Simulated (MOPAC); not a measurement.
A run for MOPAC: AM1 on C4H10O (SMILES CCCCO).

```
AM1 1SCF PRECISE CHARGE=0 THREADS=1
C4H10O

C      2.06374069 1     0.15397596 1    -0.44934981 1
C      0.66956810 1     0.56820539 1     0.01144713 1
C     -0.29236920 1    -0.61121994 1     0.12929526 1
C     -1.70394841 1    -0.21378031 1     0.53874919 1
O     -2.33807683 1     0.65539089 1    -0.39723837 1
H      2.51363402 1    -0.56204843 1     0.24310414 1
H      2.73239985 1     1.01379272 1    -0.51926094 1
H      2.02786220 1    -0.31919888 1    -1.43390999 1
H      0.73637150 1     1.06933631 1     0.98272465 1
H      0.25027386 1     1.30172954 1    -0.68067360 1
H     -0.33591811 1    -1.14887254 1    -0.82666698 1
H      0.08947406 1    -1.33075614 1     0.86251730 1
H     -1.68092471 1     0.34396316 1     1.47723379 1
H     -2.31394840 1    -1.11043906 1     0.70350514 1
H     -2.41813865 1     0.18992133 1    -1.23698845 1
```

It printed:

```
*******************************************************************************
 **                                                                           **
 **                              MOPAC v23.2.5                                **
 **                                                                           **
 *******************************************************************************
 ** MOPAC's Digital Object Identifier: https://doi.org/10.5281/zenodo.6511958 **
 **                                                                           **
 ** Please cite the open-source release paper for use of this MOPAC version:  **
 ** J. E. Moussa and J. J. P. Stewart (2026)                                  **
 ** MOPAC: An open-source semiempirical molecular orbital program             **
 ** J. Open Source Softw., 11(119), 8025, https://doi.org/10.21105/joss.08025 **
 *******************************************************************************

                              AM1 CALCULATION RESULTS

 *******************************************************************************
 *  AM1        - The AM1 Hamiltonian to be used
 *
 *
 *
 *                 CHARGE ON SYSTEM = 0
 *
 *
 *
 *  PRECISE    - TIGHTER CRITERIA TO BE USED
 *  1SCF       - DO 1 SCF AND THEN STOP
 *  THREADS=1  - MULTI-THREADING NOT USED
 *  T=         - A TIME OF 172800.0 SECONDS REQUESTED
 *  DUMP=N     - RESTART FILE WRITTEN EVERY 7200.0 SECONDS REQUESTED
 *******************************************************************************
AM1 1SCF PRECISE CHARGE=0 THREADS=1
 C4H10O

   ATOM   CHEMICAL          X               Y               Z
  NUMBER   SYMBOL      (ANGSTROMS)     (ANGSTROMS)     (ANGSTROMS)

     1       C          2.06374069  *   0.15397596  *  -0.44934981  *
     2       C          0.66956810  *   0.56820539  *   0.01144713  *
     3       C         -0.29236920  *  -0.61121994  *   0.12929526  *
     4       C         -1.70394841  *  -0.21378031  *   0.53874919  *
     5       O         -2.33807683  *   0.65539089  *  -0.39723837  *
     6       H          2.51363402  *  -0.56204843  *   0.24310414  *
     7       H          2.73239985  *   1.01379272  *  -0.51926094  *
     8       H          2.02786220  *  -0.31919888  *  -1.43390999  *
     9       H          0.73637150  *   1.06933631  *   0.98272465  *
    10       H          0.25027386  *   1.30172954  *  -0.68067360  *
    11       H         -0.33591811  *  -1.14887254  *  -0.82666698  *
    12       H          0.08947406  *  -1.33075614  *   0.86251730  *
    13       H         -1.68092471  *   0.34396316  *   1.47723379  *
    14       H         -2.31394840  *  -1.11043906  *   0.70350514  *
    15       H         -2.41813865  *   0.18992133  *  -1.23698845  *



          CARTESIAN COORDINATES

    NO.       ATOM           X           Y           Z

     1         C          2.0637      0.1540     -0.4493
     2         C          0.6696      0.5682      0.0114
     3         C         -0.2924     -0.6112      0.1293
     4         C         -1.7039     -0.2138      0.5387
     5         O         -2.3381      0.6554     -0.3972
     6         H          2.5136     -0.5620      0.2431
     7         H          2.7324      1.0138     -0.5193
     8         H          2.0279     -0.3192     -1.4339
     9         H          0.7364      1.0693      0.9827
    10         H          0.2503      1.3017     -0.6807
    11         H         -0.3359     -1.1489     -0.8267
    12         H          0.0895     -1.3308      0.8625
    13         H         -1.6809      0.3440      1.4772
    14         H         -2.3139     -1.1104      0.7035
    15         H         -2.4181      0.1899     -1.2370

  H: (AM1): M.J.S. DEWAR ET AL, J. AM. CHEM. SOC. 107 3902-3909 (1985)
  C: (AM1): M.J.S. DEWAR ET AL, J. AM. CHEM. SOC. 107 3902-3909 (1985)
  O: (AM1): M.J.S. DEWAR ET AL, J. AM. CHEM. SOC. 107 3902-3909 (1985)

           Empirical Formula: C4 H10 O  =    15 atoms



      MOLECULAR POINT GROUP   :   C1


      RHF CALCULATION, NO. OF DOUBLY OCCUPIED LEVELS = 16


 -------------------------------------------------------------------------------
 AM1 1SCF PRECISE CHARGE=0 THREADS=1
 C4H10O



     1SCF WAS SPECIFIED, SO BFGS WAS NOT USED
     SCF FIELD WAS ACHIEVED


                              AM1 CALCULATION
                                                       MOPAC v23.2.5 Linux




          FINAL HEAT OF FORMATION =        -73.97542 KCAL/MOL =    -309.51317 KJ/MOL


          COSMO AREA              =        126.21 SQUARE ANGSTROMS
          COSMO VOLUME            =        112.59 CUBIC ANGSTROMS

          IONIZATION POTENTIAL    =         11.028876 EV
          HOMO LUMO ENERGIES (EV) =        -11.029  3.559
          NO. OF FILLED LEVELS    =         16
          MOLECULAR WEIGHT        =         74.1224         POINT GROUP:  C1

          MOLECULAR DIMENSIONS (Angstroms)

            Atom       Atom       Distance
            H    14    H     7     5.61009
            H     6    H    15     3.52396
            H     8    H    13     2.97158


          SCF CALCULATIONS        =          1





   ATOM   CHEMICAL          X               Y               Z
  NUMBER   SYMBOL      (ANGSTROMS)     (ANGSTROMS)     (ANGSTROMS)

     1       C          2.06374069  *   0.15397596  *  -0.44934981  *
     2       C          0.66956810  *   0.56820539  *   0.01144713  *
     3       C         -0.29236920  *  -0.61121994  *   0.12929526  *
     4       C         -1.70394841  *  -0.21378031  *   0.53874919  *
     5       O         -2.33807683  *   0.65539089  *  -0.39723837  *
     6       H          2.51363402  *  -0.56204843  *   0.24310414  *
     7       H          2.73239985  *   1.01379272  *  -0.51926094  *
     8       H          2.02786220  *  -0.31919888  *  -1.43390999  *
     9       H          0.73637150  *   1.06933631  *   0.98272465  *
    10       H          0.25027386  *   1.30172954  *  -0.68067360  *
    11       H         -0.33591811  *  -1.14887254  *  -0.82666698  *
    12       H          0.08947406  *  -1.33075614  *   0.86251730  *
    13       H         -1.68092471  *   0.34396316  *   1.47723379  *
    14       H         -2.31394840  *  -1.11043906  *   0.70350514  *
    15       H         -2.41813865  *   0.18992133  *  -1.23698845  *

                             CARTESIAN COORDINATES

   1    C        2.063740690     0.153975960    -0.449349810
   2    C        0.669568100     0.568205390     0.011447130
   3    C       -0.292369200    -0.611219940     0.129295260
   4    C       -1.703948410    -0.213780310     0.538749190
   5    O       -2.338076830     0.655390890    -0.397238370
   6    H        2.513634020    -0.562048430     0.243104140
   7    H        2.732399850     1.013792720    -0.519260940
   8    H        2.027862200    -0.319198880    -1.433909990
   9    H        0.736371500     1.069336310     0.982724650
  10    H        0.250273860     1.301729540    -0.680673600
  11    H       -0.335918110    -1.148872540    -0.826666980
  12    H        0.089474060    -1.330756140     0.862517300
  13    H       -1.680924710     0.343963160     1.477233790
  14    H       -2.313948400    -1.110439060     0.703505140
  15    H       -2.418138650     0.189921330    -1.236988450


           Empirical Formula: C4 H10 O  =    15 atoms



      MOLECULAR POINT GROUP   :   C1


                  EIGENVALUES
 -38.46386 -35.07334 -30.02677 -24.66478 -22.07517 -17.78984 -16.57663 -15.67881
 -14.91977 -14.40894 -13.02740 -12.90097 -12.45448 -11.74537 -11.47756 -11.02888
   3.55919   3.63660   3.95301   4.09326   4.29418   4.45192   4.65597   4.73537
   4.88464   4.90960   5.15776   5.20551   5.41874   6.33445


              NET ATOMIC CHARGES AND DIPOLE CONTRIBUTIONS

  ATOM NO.   TYPE          CHARGE      No. of ELECS.   s-Pop       p-Pop
    1          C          -0.207133        4.2071     1.21594     2.99120
    2          C          -0.151918        4.1519     1.21067     2.94124
    3          C          -0.192017        4.1920     1.22035     2.97167
    4          C          -0.018030        4.0180     1.22143     2.79660
    5          O          -0.327987        6.3280     1.87240     4.45558
    6          H           0.068783        0.9312     0.93122
    7          H           0.074205        0.9258     0.92579
    8          H           0.068767        0.9312     0.93123
    9          H           0.078589        0.9214     0.92141
   10          H           0.088926        0.9111     0.91107
   11          H           0.075183        0.9248     0.92482
   12          H           0.083900        0.9161     0.91610
   13          H           0.101393        0.8986     0.89861
   14          H           0.061674        0.9383     0.93833
   15          H           0.195666        0.8043     0.80433
 DIPOLE           X         Y         Z       TOTAL
 POINT-CHG.     0.556    -0.922     0.215     1.098
 HYBRID         0.107    -0.555    -0.374     0.677
 SUM            0.662    -1.477    -0.159     1.626


          ATOMIC ORBITAL ELECTRON POPULATIONS

     Atom    s        px        py        pz
    1  C   1.21594   0.96235   1.01610   1.01275
    2  C   1.21067   0.94098   0.97423   1.02603
    3  C   1.22035   0.95896   0.98869   1.02402
    4  C   1.22143   0.91480   0.94524   0.93656
    5  O   1.87240   1.81110   1.40423   1.24026
    6  H   0.93122
    7  H   0.92579
    8  H   0.93123
    9  H   0.92141
   10  H   0.91107
   11  H   0.92482
   12  H   0.91610
   13  H   0.89861
   14  H   0.93833
   15  H   0.80433

 **********************
 *                    *
 * JOB ENDED NORMALLY *
 *                    *
 **********************




 == MOPAC DONE ==
```

The run finished.

Cost: around 0.020 core-seconds (rough).
